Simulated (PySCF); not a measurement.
Gas-phase reaction: 2 WF5OH + W2O6 → 4 WO2F2 + 2 HF

Method: PySCF energies plus ideal-gas RRHO corrections (1 bar). † marks an energy on the PBE0/def2-TZVP geometry and frequencies; other levels use their own. All species are closed-shell singlets. W: scalar-relativistic def2 core potential, no spin-orbit coupling. WF5OH, W2O6, WO2F2: computed as isolated molecules; such fragments, hydroxides, amides, oligomers or adducts are transient or little studied in the gas.

LDA/def2-TZVP† gives ΔH°(298 K) = 258 kJ.

**Question.** What do PBE0/def2-TZVP, BLYP/def2-TZVP†, M06-2X/def2-TZVP† give?

**Answer.** PBE0/def2-TZVP: 78 kJ; BLYP/def2-TZVP†: 15 kJ; M06-2X/def2-TZVP†: 84 kJ. For scale, ΔH°(298 K) is 258 kJ at this level, 116 kJ at ωB97M-V/def2-TZVP†, and runs from -65 to 1158 kJ over the 17 levels computed.
